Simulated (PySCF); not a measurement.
CH5AsF2Si.

```xyz
10

C      1.5391    -1.7981     0.0000
Si    -0.0657    -0.8633     0.0000
F     -0.9325    -1.3141    -1.2993
F     -0.9325    -1.3141     1.2993
As     0.0208     1.5015     0.0000
H      2.1336    -1.5491    -0.8927
H      1.3463    -2.8833     0.0000
H      2.1336    -1.5491     0.8927
H      1.0850     1.4805     1.1014
H      1.0850     1.4805    -1.1014
```

Geometry optimised at B3LYP-D3(BJ)/def2-SVP. The structure was generated by enumeration, and PubChem lists no compound with its InChIKey, so it may never have been made.

The numbers are results of PBE/pcSseg-1 (PySCF), not measurements. Non-relativistic, no solvent.

Give the absolute GIAO shielding of each atom: isotropic value and principal components (ppm). (The exact figures need the calculation; the answer reports its results.)


```json
[
 {"atom": "C1", "σ(iso)": "172.7", "σ11": "161.9", "σ22": "164.2", "σ33": "192.1", "span": "30.3"},
 {"atom": "Si2", "σ(iso)": "295.6", "σ11": "260.8", "σ22": "268.6", "σ33": "357.2", "span": "96.5"},
 {"atom": "F3", "σ(iso)": "280.2", "σ11": "200.3", "σ22": "313.3", "σ33": "327.1", "span": "126.8"},
 {"atom": "F4", "σ(iso)": "280.2", "σ11": "200.3", "σ22": "313.3", "σ33": "327.1", "span": "126.8"},
 {"atom": "As5", "σ(iso)": "1874.1", "σ11": "1787.2", "σ22": "1895.1", "σ33": "1940.1", "span": "153.0"},
 {"atom": "H6", "σ(iso)": "30.7", "σ11": "27.1", "σ22": "29.0", "σ33": "36.1", "span": "9.0"},
 {"atom": "H7", "σ(iso)": "30.4", "σ11": "26.0", "σ22": "27.3", "σ33": "37.8", "span": "11.7"},
 {"atom": "H8", "σ(iso)": "30.7", "σ11": "27.1", "σ22": "29.0", "σ33": "36.1", "span": "9.0"},
 {"atom": "H9", "σ(iso)": "29.3", "σ11": "22.8", "σ22": "24.6", "σ33": "40.5", "span": "17.7"},
 {"atom": "H10", "σ(iso)": "29.3", "σ11": "22.8", "σ22": "24.6", "σ33": "40.5", "span": "17.7"}
]
```
